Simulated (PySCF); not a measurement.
Ligand exchange on a metal centre used in film growth or etching (Zr Cl-OH). Gas-phase values, no solvent. One relaxed conformer stands for each flexible species; it need not be the lowest. In the def2 sets, heavy atoms carry core potentials. All members: neutral, multiplicity 1. Level: B3LYP-D3(BJ)/def2-TZVP // PBE-D3(BJ)/def2-SVP (PySCF), beside PBE-D3(BJ)/def2-TZVP // PBE-D3(BJ)/def2-SVP (PySCF) at the same geometries. B3LYP has the VWN-RPA correlation part, as in Gaussian.  Orbital energies are measured against the vacuum level.

| species | HOMO, PBE (eV) | HOMO, B3LYP-D3(BJ) (eV) |
|---|---|---|
| [Zr(Cl)4] | -8.34 | -9.43 |
| [Zr(Cl)3(OH)] | -7.92 | -9.02 |
| [Zr(Cl)2(OH)2] | -7.52 | -8.64 |
| [Zr(Cl)(OH)3] | -7.10 | withheld |
| [Zr(OH)4] | -6.77 | -8.17 |

**Question.** Fit y = a + b·x, y being the HOMO at the first level, to the 4 complete rows by least squares, with x = the PBE value in eV. Give a, b and the rms residual, and predict the withheld value.

**Answer.** Means of the 4 rows: x̄ = -7.6375, ȳ = -8.815 eV. Σ(x − x̄)² = 1.3397 and Σ(x − x̄)(y − ȳ) = 1.07, so b = 0.799 and a = ȳ − b·x̄ = -2.713 eV. The rms residual is 0.055 eV. At x = -7.1 the line gives -8.39 eV. The run for [Zr(Cl)(OH)3] gave -8.27 eV, so the line is off by 0.12 eV, more than twice the rms residual.

Codes: PySCF.
